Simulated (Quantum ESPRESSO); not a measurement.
```
Cs2InNaF6
1.0
    0.00000     4.43667     4.43667
    4.43667     0.00000     4.43667
    4.43667     4.43667     0.00000
Cs Na In F
2 1 1 6
Direct
  0.75000   0.75000   0.75000
  0.25000   0.25000   0.25000
  0.50000   0.50000   0.50000
  0.00000   0.00000   0.00000
  0.76350   0.23650   0.23650
  0.23650   0.76350   0.76350
  0.23650   0.76350   0.23650
  0.76350   0.23650   0.76350
  0.23650   0.23650   0.76350
  0.76350   0.76350   0.23650
```
The geometry is a computed Materials Project entry, not a measured one. It is Cs2NaInF6 in Fm-3m; whether this form has been observed was not checked. Stability against distortions was not tested.

With PBE (a modified build of Quantum ESPRESSO; gradients by PAW reconstruction on its ground state; JTH PAW datasets, 30 Ha):

| quantity | PBE |
|---|---|
| Vzz F (a.u.) | 0.857 |

Cores are frozen. Against all-electron runs on small test molecules, this scheme's |Vzz| missed by −6 to +4 % (−29 % in KF) on F.

Problem. What does the LDA, on its own JTH datasets and the same geometry, give?

Solution. 
```tsv
quantity	LDA	LDA − PBE
Vzz F (a.u.)	0.877	+0.020
```
